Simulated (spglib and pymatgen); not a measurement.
Film: Eu3(GaNi)4, I-43m (No. 217), a = b = c = 7.4194 Å, α = β = γ = 90.00°.

Substrate: ZnO, P6₃mc (No. 186), a = b = 3.2373 Å, c = 5.2221 Å, α = β = 90.00°, γ = 120.00°; face (110).

Task: Find a small coincidence cell for low-index faces of Eu3(GaNi)4 on ZnO (110), and its misfit.

Result: Several could match; the one computed here: lattice matching after Zur and McGill, cells up to 250 Å², about 3 % in length and 1 % in angle, strain as put on the film; geometry alone, chemistry at the interface ignored.

| film face | film meshes | substrate meshes | area (Å²) | side 1 (Å) | side 2 (Å) | angle (°) | strain 1 (%) | strain 2 (%) |
|---|---|---|---|---|---|---|---|---|
| (001) | none | – | – | – | – | – | – | – |
| (110) | 3 | 4 | 117.1 | 10.44 | 12.37 | 65.0 | -0.5 | +0.5 |
| (111) | none | – | – | – | – | – | – | – |
| (211) | none | – | – | – | – | – | – | – |

ZnO: Coordinates from mp-2133 of the Materials Project (computed, not measured).

Coordinates from mp-636287 of the Materials Project (computed, not measured). Worked out with spglib and pymatgen to 0.01 Å.
